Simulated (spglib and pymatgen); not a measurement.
This cell was written in a non-standard basis with a shifted origin.

```
Cs2LiMoF6
1.0
    9.93269    -2.69706     3.18958
    0.61849     3.15202    -5.32768
    6.38337     4.80929    -3.67794
Cs F Li Mo
2 6 1 1
Direct
  0.85428   0.60325   0.02312
  0.85428   0.60325   0.52312
  0.35428   0.58115   0.03417
  0.87638   0.14745   0.98997
  0.35428   0.62535   0.51207
  0.35428   0.10325   0.03417
  0.83218   0.05905   0.55627
  0.35428   0.10325   0.51207
  0.35428   0.10325   0.77312
  0.35428   0.10325   0.27312
```

What is the symmetry of this crystal? Give space group, standard cell and sites.

Cubic, point group m-3m, Pearson symbol cF40; the primitive cell holds 10 atoms. Sites, in one of the equivalent choices of origin:

Space group Fm-3m (No. 225); a = 8.7980 Å, b = 8.7980 Å, c = 8.7980 Å, α = 90.00°, β = 90.00°, γ = 90.00°

| atom | site | symmetry | x | y | z |
|---|---|---|---|---|---|
| Cs | 8c | -43m | 0.2500 | 0.2500 | 0.2500 |
| Li | 4b | m-3m | 0.5000 | 0.5000 | 0.5000 |
| Mo | 4a | m-3m | 0.0000 | 0.0000 | 0.0000 |
| F | 24e | 4m.m | 0.0000 | 0.0000 | 0.2389 |

Structure: Materials Project mp-1110974, relaxed with DFT. Worked out with spglib and pymatgen to 0.01 Å.
